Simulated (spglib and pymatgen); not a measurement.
**Rb2AlTlF6: one structure**

This cell was written in a non-standard basis with a shifted origin.

```yaml
crystal:
  lattice:
    - [-4.52808, -9.05616, -4.52808]
    - [9.05616, 9.05616, 9.05616]
    - [4.52808, 4.52808, 9.05616]
  atoms:
    - { symbol: Al, position: [0.42109, 0.38659, 0.51230] }
    - { symbol: F, position: [0.82821, 0.99727, 0.10518] }
    - { symbol: F, position: [0.82821, 0.59015, 0.51230] }
    - { symbol: F, position: [0.42109, 0.59015, 0.10518] }
    - { symbol: F, position: [0.42109, 0.18303, 0.91942] }
    - { symbol: F, position: [0.01397, 0.18303, 0.51230] }
    - { symbol: F, position: [0.01397, 0.77591, 0.91942] }
    - { symbol: Rb, position: [0.42109, 0.13659, 0.51230] }
    - { symbol: Rb, position: [0.42109, 0.63659, 0.51230] }
    - { symbol: Tl, position: [0.42109, 0.88659, 0.51230] }
```

Determine the space group and list the independent atoms.

Cubic, point group m-3m, Pearson symbol cF40; the primitive cell holds 10 atoms. Sites, in one of the equivalent choices of origin:

Space group Fm-3m (No. 225); a = b = c = 9.056 Å, α = β = γ = 90.00°

```tsv
atom	site	symmetry	x	y	z
Rb	8c	-43m	0.2500	0.2500	0.2500
Al	4a	m-3m	0.0000	0.0000	0.0000
Tl	4b	m-3m	0.5000	0.5000	0.5000
F	24e	4m.m	0.0000	0.0000	0.2036
```

Coordinates from mp-1113654 of the Materials Project (computed, not measured). (spglib and pymatgen; tolerance 0.01 Å.)
